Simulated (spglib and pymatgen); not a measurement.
Simulated powder pattern, Fe Kα, λ = 1.93735 Å (kinematic, ideal powder, no thermal factors, no anomalous dispersion; the 14 strongest lines at most, above 1 %, up to 2θ = 90°):

```tsv
2θ (°)	I/Imax (%)
14.11	42
19.32	100
22.21	51
25.88	43
32.93	60
33.35	16
38.13	23
39.86	29
43.05	14
44.05	15
50.18	53
51.03	25
60.85	13
61.11	22
```

### Question
To which candidate does the pattern belong?
A. Na3YCl6, P2₁/c (No. 14), a = 6.7796 Å, b = 7.2567 Å, c = 12.0620 Å, α = γ = 90.00°, β = 123.10°
B. NaLuCl4, Pbcn (No. 60), a = 6.2041 Å, b = 15.7770 Å, c = 6.5289 Å, α = β = γ = 90.00°
C. Na3HoCl6, P2₁/c (No. 14), a = 6.8051 Å, b = 7.2349 Å, c = 12.0780 Å, α = γ = 90.00°, β = 123.44°
D. NaGaCl4, P2₁2₁2₁ (No. 19), a = 6.1762 Å, b = 9.8033 Å, c = 10.2620 Å, α = β = γ = 90.00°

### Answer
B, NaLuCl4, Pbcn (No. 60), a = 6.2041 Å, b = 15.7770 Å, c = 6.5289 Å, α = β = γ = 90.00°

Other candidates: NaGaCl4, DFT-relaxed, Materials Project mp-1190761; Na3YCl6, DFT-relaxed, Materials Project mp-31362; Na3HoCl6, DFT-relaxed, Materials Project mp-29836.

Structure: Materials Project mp-29001, relaxed with DFT. (spglib and pymatgen; tolerance 0.01 Å.)
